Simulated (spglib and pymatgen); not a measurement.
**KMnF3 structure problem**

An unreduced description of a crystal follows.

```yaml
crystal:
  lattice:
    - [5.89377, 8.33661, 5.92009]
    - [0.00000, 0.00000, 5.92009]
    - [5.89377, 0.00000, -5.92009]
  atoms:
    - { symbol: F, position: [0.82306, 0.47640, 0.66512] }
    - { symbol: F, position: [0.59562, 0.38404, 0.62358] }
    - { symbol: F, position: [0.32306, 0.47630, 0.63430] }
    - { symbol: F, position: [0.36818, 0.38616, 0.12000] }
    - { symbol: F, position: [0.09562, 0.39118, 0.63072] }
    - { symbol: F, position: [0.82306, 0.00712, 0.16512] }
    - { symbol: F, position: [0.86818, 0.38606, 0.08918] }
    - { symbol: F, position: [0.59562, 0.47128, 0.12358] }
    - { symbol: F, position: [0.36818, 0.91688, 0.62000] }
    - { symbol: F, position: [0.86818, 0.85534, 0.58918] }
    - { symbol: F, position: [0.32306, 0.94558, 0.13430] }
    - { symbol: F, position: [0.09562, 0.47842, 0.13072] }
    - { symbol: K, position: [0.09562, 0.91956, 0.61760] }
    - { symbol: K, position: [0.59562, 0.93866, 0.63670] }
    - { symbol: K, position: [0.09562, 0.92380, 0.11760] }
    - { symbol: K, position: [0.59562, 0.94290, 0.13670] }
    - { symbol: Mn, position: [0.84562, 0.93123, 0.37715] }
    - { symbol: Mn, position: [0.84562, 0.93123, 0.87715] }
    - { symbol: Mn, position: [0.34562, 0.93123, 0.37715] }
    - { symbol: Mn, position: [0.34562, 0.93123, 0.87715] }
```

Question: Find the space group, the conventional cell and the occupied Wyckoff positions.

Answer: Orthorhombic, point group mmm, Pearson symbol oP20; the primitive cell holds 20 atoms. Sites, in one of the equivalent choices of origin:

Space group Pnma (No. 62); a = 5.8938 Å, b = 8.3366 Å, c = 5.9201 Å, α = β = γ = 90.00°

```json
[
 {"atom": "K", "site": "4c", "symmetry": ".m.", "x": "0.4905", "y": "0.2500", "z": "0.4979"},
 {"atom": "Mn", "site": "4b", "symmetry": "-1", "x": "0.0000", "y": "0.0000", "z": "0.5000"},
 {"atom": "F", "site": "8d", "symmetry": "1", "x": "0.2346", "y": "0.0226", "z": "0.2346"},
 {"atom": "F", "site": "4c", "symmetry": ".m.", "x": "0.0036", "y": "0.2500", "z": "0.5436"}
]
```

Structure: Materials Project mp-558046, relaxed with DFT. By spglib and pymatgen, symprec 0.01 Å.
